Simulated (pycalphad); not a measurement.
CALPHAD calculation (pycalphad, COST 507 light-alloy database (1999)), 1 atm. No gas phase is included, though pure Al would boil below 2677 °C. The data set is of 1999 and partly superseded. Phase fractions are per mole of atoms.

Problem. Give the equilibrium state of Al-82.2W (at.%) at 2677 °C.

Solution. bcc, fraction 0.758, with 95.2 W at.%; liquid, fraction 0.242, with 41.3 W at.%.

Problem. Give the equilibrium state of Al-82.2W (at.%) at 1477 °C.

Solution. 
```
T = 1750.00 K, P = 101325 Pa, N = 1 mol of atoms
G = -102218 J/mol, H = 40316 J/mol, S = 81.45 J/(mol K)  (SER reference)
chemical potentials (J/mol): Al -108149, W -100934
phase             fraction      x(Al)       x(W)
BCC_A2              0.8941     0.1201     0.8799
AL2W                0.1059     0.6667     0.3333
```

Database names, with the compositions (at.%) that they take in these runs: AL2W: Al 67 W 33. BCC_A2 is bcc.
